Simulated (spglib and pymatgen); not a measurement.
Simulated powder pattern, Cu Kα, λ = 1.54184 Å (kinematic, ideal powder, no thermal factors, no anomalous dispersion; the 14 strongest lines at most, above 1 %, up to 2θ = 90°):

| 2θ (°) | I/Imax (%) |
|---|---|
| 32.71 | 100 |
| 37.85 | 34 |
| 38.16 | 16 |
| 54.60 | 11 |
| 54.83 | 22 |
| 65.12 | 26 |
| 65.54 | 13 |
| 68.55 | 11 |
| 80.87 | 3.5 |
| 81.65 | 1.7 |
| 90.00 | 5.6 |

**Question.** Which structure gives this pattern?
(A) LaZnIn, P6₃/mmc (No. 194), a = b = 4.7443 Å, c = 8.0041 Å, α = β = 90.00°, γ = 120.00°
(B) LaCeIn6, P4/mmm (No. 123), a = b = 4.7544 Å, c = 9.4337 Å, α = β = γ = 90.00°
(C) LaInPt4, F-43m (No. 216), a = b = c = 7.7024 Å, α = β = γ = 90.00°
(D) LaCeB12, P4/mmm (No. 123), a = b = 4.1399 Å, c = 8.2838 Å, α = β = γ = 90.00°

**Answer.** B, LaCeIn6, P4/mmm (No. 123), a = b = 4.7544 Å, c = 9.4337 Å, α = β = γ = 90.00°

Other candidates: LaCeB12, DFT-relaxed, Materials Project mp-1222912; LaZnIn, DFT-relaxed, Materials Project mp-1018758; LaInPt4, DFT-relaxed, Materials Project mp-1077796.

Structure: Materials Project mp-1223179, relaxed with DFT. By spglib and pymatgen, symprec 0.01 Å.
